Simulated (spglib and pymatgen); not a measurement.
# Lu₄B₃C₄ in P-1

Space group P-1 (No. 2); a = 3.3969 Å, b = 3.4816 Å, c = 11.7654 Å, α = 92.50°, β = 96.37°, γ = 90.09°

```csv
atom,site,symmetry,x,y,z
Lu,2i,1,0.8084,0.0221,0.6505
Lu,2i,1,0.6078,0.4508,0.1420
B,2i,1,0.2660,0.5061,0.5409
B,1a,-1,0.0000,0.0000,0.0000
C,2i,1,0.1052,0.9418,0.1216
C,2i,1,0.6847,0.4751,0.3310
```

Generate every atomic position in the conventional cell.

11 atoms, in fractional coordinates:

```csv
atom,x,y,z
Lu,0.1916,0.9779,0.3495
Lu,0.8084,0.0221,0.6505
Lu,0.3922,0.5492,0.8580
Lu,0.6078,0.4508,0.1420
B,0.2660,0.5061,0.5409
B,0.7340,0.4939,0.4591
B,0.0000,0.0000,0.0000
C,0.1052,0.9418,0.1216
C,0.8948,0.0582,0.8784
C,0.3153,0.5249,0.6690
C,0.6847,0.4751,0.3310
```

Coordinates from mp-567908 of the Materials Project (computed, not measured). Worked out with spglib and pymatgen to 0.01 Å.
